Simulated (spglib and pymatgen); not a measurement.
**KGa in Pnma**

```cif
data_Ga4K4
_chemical_formula_sum 'K4 Ga4'
_space_group_name_H-M_alt 'Pnma'
_space_group_IT_number 62
_space_group_name_Hall '-P 2ac 2n'
_cell_length_a 9.51444
_cell_length_b 4.52846
_cell_length_c 6.84087
_cell_angle_alpha 90.000
_cell_angle_beta 90.000
_cell_angle_gamma 90.000
loop_
_atom_site_label
_atom_site_type_symbol
_atom_site_symmetry_multiplicity
_atom_site_Wyckoff_symbol
_atom_site_fract_x
_atom_site_fract_y
_atom_site_fract_z
_atom_site_occupancy
K1 K 4 c 0.17723 0.25000 0.11942 1
Ga1 Ga 4 c 0.02288 0.25000 0.56884 1
```

Task: What layers does a cut along (010) meet, and what is the surface unit cell?

Result: Surface mesh 6.841 Å × 9.514 Å, angle 90.0°, area 65.09 Å². The stacking repeats (up to a lateral shift) every 4.528 Å. Layers (atoms within 0.1 Å grouped), per mesh:

```csv
layer,height (Å),atoms,gap to next (Å)
1,0.00,Ga2 K2,2.26
2,2.26,Ga2 K2,2.26
```

Coordinates from mp-1078864 of the Materials Project (computed, not measured). Analysis: spglib and pymatgen, 0.01 Å.
